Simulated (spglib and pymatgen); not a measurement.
Space group Amm2 (No. 38); a = 3.576 Å, b = 4.519 Å, c = 5.956 Å, α = β = γ = 90.00°

```
atom  site  symmetry       x       y       z
----  ----  --------  ------  ------  ------
Ho      2a       mm2  0.0000  0.0000  0.0082
Fe      2b       mm2  0.5000  0.5000  0.1082
C       4e       m..  0.5000  0.1558  0.2993
```

Question: Generate every atomic position in the conventional cell.

Answer: 8 atoms, in fractional coordinates:

```
atom       x       y       z
----  ------  ------  ------
Ho    0.0000  0.0000  0.0082
Ho    0.0000  0.5000  0.5082
Fe    0.5000  0.0000  0.6082
Fe    0.5000  0.5000  0.1082
C     0.5000  0.1558  0.2993
C     0.5000  0.3442  0.7993
C     0.5000  0.6558  0.7993
C     0.5000  0.8442  0.2993
```

The structure is the DFT-relaxed one (GGA, GGA+U or r2SCAN) of Materials Project entry mp-1018052. Analysis: spglib and pymatgen, 0.01 Å.
